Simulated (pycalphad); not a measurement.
## Phase fractions of Zn-62.8Cu (at.%)

Source of the numbers: pycalphad with the COST 507 light-alloy database (1999); pressure 1 atm. No gas phase is included, though pure Zn would boil below 1210 K. The database dates from 1999; later assessments differ in places, in temperatures and in the compounds included. Amounts are mole fractions of atoms. Kinetics are ignored, which matters at the lower temperatures.

| T (K) | LIQUID | BCC_A2 | FCC_A1 | BCC_B2 |
|---|---|---|---|---|
| 1210 | 1.000 | - | - | - |
| 1170 | 0.006 | 0.994 | - | - |
| 1130 | - | 1.000 | - | - |
| 1090 | - | 0.780 | 0.220 | - |
| 1050 | - | 0.552 | 0.448 | - |
| 1010 | - | 0.375 | 0.625 | - |
| 970 | - | 0.233 | 0.767 | - |
| 930 | - | 0.117 | 0.883 | - |
| 890 | - | 0.020 | 0.980 | - |
| 850 | - | - | 1.000 | - |
| 610 | - | - | 1.000 | - |
| 570 | - | - | 0.962 | 0.038 |
| 530 | - | - | 0.842 | 0.158 |
| 490 | - | - | 0.734 | 0.266 |
| 450 | - | - | 0.643 | 0.357 |
| 410 | - | - | 0.569 | 0.431 |
| 370 | - | - | 0.510 | 0.490 |

FCC_A1 is fcc; BCC_A2 is bcc; BCC_B2 is ordered bcc (B2).
